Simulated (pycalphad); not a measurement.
Source of the numbers: pycalphad with the COST 507 light-alloy database (1999); pressure 1 atm. The database dates from 1999; later assessments differ in places, in temperatures and in the compounds included. Kinetics are ignored, which matters at the lower temperatures.

Q: How does the equilibrium phase assembly of Al-10.54Cu-0.8148Li (wt.%) change on cooling from 1100 K to 400 K?

A: 
```json
[
 {"T (K)": "905.1", "phases above": "LIQUID", "phases below": "FCC_A1 + LIQUID"},
 {"T (K)": "806.8", "phases above": "FCC_A1 + LIQUID", "phases below": "ALCULI_TB + FCC_A1"},
 {"T (K)": "679.5", "phases above": "ALCULI_TB + FCC_A1", "phases below": "ALCULI_T1 + ALCULI_TB + FCC_A1"}
]
```
Changes were sought between steps of 25 K, so a narrower field can be missed.

Database names, with the compositions (at.%) that they take in these runs: ALCULI_TB: Al 60 Cu 32 Li 8; ALCULI_T1: Al 50 Cu 25 Li 25. FCC_A1 is fcc.
